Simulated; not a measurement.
A set of related cells and their band gap.

Cell A: a supercell of 64 sites of Si (diamond, Fd-3m) with one empty Si site amid 4 Si; spin state with r2SCAN: run without spin, k-point mesh 2×2×2.
```
Si
1.0
   10.88740     0.00000     0.00000
    0.00000    10.88740     0.00000
    0.00000     0.00000    10.88740
Si
63
Direct
  0.00000   0.00000   0.00000
  0.87322   0.62470   0.12678
  0.00026   0.74900   0.25030
  0.87509   0.87474   0.87509
  0.24967   0.00098   0.24967
  0.12678   0.62470   0.87322
  0.25030   0.74900   0.00026
  0.12491   0.87474   0.12491
  0.00000   0.00000   0.50000
  0.87383   0.62434   0.62469
  0.99974   0.74900   0.74970
  0.87475   0.87382   0.37476
  0.24967   0.99902   0.75033
  0.12617   0.62434   0.37531
  0.25258   0.74848   0.49954
  0.12525   0.87382   0.62524
  0.00000   0.50000   0.00000
  0.87509   0.12526   0.12491
  0.99974   0.25100   0.25030
  0.87322   0.37530   0.87322
  0.25546   0.49850   0.25546
  0.12491   0.12526   0.87509
  0.25030   0.25100   0.99974
  0.12678   0.37530   0.12678
  0.00000   0.50000   0.50000
  0.87475   0.12618   0.62524
  0.00026   0.25100   0.74970
  0.87383   0.37566   0.37531
  0.25546   0.50150   0.74454
  0.12525   0.12618   0.37476
  0.25258   0.25152   0.50046
  0.12617   0.37566   0.62469
  0.50000   0.00000   0.00000
  0.37531   0.62434   0.12617
  0.49954   0.74848   0.25258
  0.37476   0.87382   0.87475
  0.75033   0.99902   0.24967
  0.62469   0.62434   0.87383
  0.74970   0.74900   0.99974
  0.62524   0.87382   0.12525
  0.50000   0.00000   0.50000
  0.38466   0.62202   0.61534
  0.50046   0.74848   0.74742
  0.37450   0.87591   0.37450
  0.75033   0.00098   0.75033
  0.61534   0.62202   0.38466
  0.74742   0.74848   0.50046
  0.62550   0.87591   0.62550
  0.50000   0.50000   0.00000
  0.37476   0.12618   0.12525
  0.50046   0.25152   0.25258
  0.37531   0.37566   0.87383
  0.74454   0.50150   0.25546
  0.62524   0.12618   0.87475
  0.74970   0.25100   0.00026
  0.62469   0.37566   0.12617
  0.37450   0.12409   0.62550
  0.49954   0.25152   0.74742
  0.38466   0.37798   0.38466
  0.74454   0.49850   0.74454
  0.62550   0.12409   0.37450
  0.74742   0.25152   0.49954
  0.61534   0.37798   0.61534
```

Cell B: a supercell of 64 sites of Si (diamond, Fd-3m) with one empty Si site amid 4 Si; two times Si off the lattice sites (4 Si at 2.32–2.48 Å); the closest two of these centres are 1.4 Å apart, the farthest 2.4 Å; spin state with r2SCAN: run without spin, k-point mesh 2×2×2.
```
Si
1.0
   10.88740     0.00000     0.00000
    0.00000    10.88740     0.00000
    0.00000     0.00000    10.88740
Si
65
Direct
  0.00000   0.00000   0.99976
  0.87513   0.62526   0.12597
  0.00095   0.75080   0.24935
  0.87497   0.87497   0.87482
  0.24920   0.99905   0.24935
  0.12370   0.62382   0.87650
  0.25045   0.74955   0.99866
  0.12588   0.87412   0.12334
  0.00000   0.00000   0.50203
  0.87597   0.62758   0.62348
  0.00062   0.74945   0.75103
  0.87956   0.87956   0.37332
  0.25055   0.99938   0.75103
  0.12396   0.62462   0.37468
  0.24885   0.75115   0.49711
  0.12544   0.87456   0.62641
  0.00000   0.50000   0.00246
  0.87412   0.12588   0.12334
  0.99905   0.24920   0.24935
  0.87630   0.37618   0.87650
  0.24907   0.50124   0.24941
  0.12503   0.12503   0.87482
  0.24968   0.24968   0.00113
  0.12487   0.37474   0.12597
  0.00000   0.50000   0.50096
  0.87456   0.12544   0.62641
  0.99938   0.25055   0.75103
  0.87604   0.37538   0.37468
  0.24812   0.49615   0.75076
  0.12044   0.12044   0.37332
  0.24378   0.24378   0.49544
  0.12403   0.37242   0.62348
  0.50000   0.00000   0.00246
  0.37473   0.62527   0.12503
  0.49876   0.75093   0.24941
  0.37618   0.87630   0.87650
  0.75080   0.00095   0.24935
  0.62512   0.62512   0.87722
  0.75032   0.75032   0.00113
  0.62526   0.87513   0.12597
  0.50000   0.00000   0.50096
  0.36712   0.63288   0.63339
  0.50385   0.75188   0.75076
  0.37538   0.87604   0.37468
  0.74945   0.00062   0.75103
  0.63277   0.63277   0.36864
  0.75622   0.75622   0.49544
  0.62758   0.87597   0.62348
  0.50000   0.50000   0.00158
  0.37474   0.12487   0.12597
  0.50124   0.24907   0.24941
  0.37488   0.37488   0.87722
  0.75093   0.49876   0.24941
  0.62382   0.12370   0.87650
  0.74955   0.25045   0.99866
  0.62527   0.37473   0.12503
  0.37242   0.12403   0.62348
  0.49615   0.24812   0.75076
  0.36723   0.36723   0.36864
  0.75188   0.50385   0.75076
  0.62462   0.12396   0.37468
  0.75115   0.24885   0.49711
  0.63288   0.36712   0.63339
  0.57759   0.57759   0.56693
  0.42241   0.42241   0.56693
```

Plane-wave PAW calculations with the program, its default PAW set, cutoff 420 eV, 500 eV for r2SCAN. The structures are at rest with r2SCAN, within the held lattices; other levels are single points on them. Some cells are metallic or hold partly filled levels, where a hybrid on a coarse mesh is less sure. Neutral cells; Fermi-Dirac smearing of at most 0.05 eV in the solids, energies taken to zero width. The lattices are those relaxed with r2SCAN, so at other levels the solids can be strained, which adds to the spread. The structures are the rest points that the relaxations reached, not proven lowest. Values are for these cell sizes. A dispersion term ran beside these levels; it doesn't touch the electrons. Gaps are highest filled to lowest empty Kohn-Sham level on the run's k-point mesh, states of defects and surfaces included; edges off the mesh make the true gap smaller, and under 0.08 eV counts as none; a gap is called direct where the least direct separation is within 0.02 eV of it.

Give the band gap (eV) at the level HSE06, cell by cell.


```tsv
system	HSE06
A	0.19
B	0.51
```

With HSE06 the value of B exceeds that of A by 0.32 eV.

Does the picture change with the functional?


```json
[
 {"system": "A", "r2SCAN": "0.17"},
 {"system": "B", "r2SCAN": "0.24"}
]
```

With r2SCAN the value of B exceeds that of A by 0.07 eV.
